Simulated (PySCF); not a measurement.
Gas-phase reaction: GeF4 + 6 HBr → GeH3F + 3 Br2 + 3 HF

Computed with PySCF and rigid-rotor harmonic-oscillator thermochemistry at 1 bar. † marks an energy on the PBE0/def2-TZVP geometry and frequencies. MP2 and CCSD(T) freeze the core. All species are closed-shell singlets. Br, Ge: all electrons, no relativistic terms. MP2 isn't extrapolated to the basis-set limit; its ΔH°(298 K) is 595.5 kJ in def2-SVP and 529.0 kJ in def2-TZVPP. CCSD(T) isn't extrapolated to the basis-set limit; its ΔH°(298 K) is 569.2 kJ in def2-SVP and 514.7 kJ in def2-TZVPP. The harmonic model lacks anharmonicity and excited electronic states, which grow with temperature; levels with a mode under 35 cm⁻¹ are left out.

```csv
level,"ΔE electronic, kJ","ΔH°(298 K), kJ","ΔS°(298 K), J/K","ΔG°(2500 K), kJ"
BLYP/def2-TZVP†,427,449,13,432
CCSD(T)/def2-SVP†,547,569,13,552
M06-2X/def2-TZVP†,490,512,13,495
MP2/def2-SVP†,573,596,13,578
MP2/def2-TZVPP†,506,529,13,512
PBE0/def2-QZVP†,430,452,13,435
ωB97M-V/def2-TZVP†,468,491,13,473
```
ΔH° is lowest at BLYP/def2-TZVP† and highest at MP2/def2-SVP†. No reference value is set beside these.
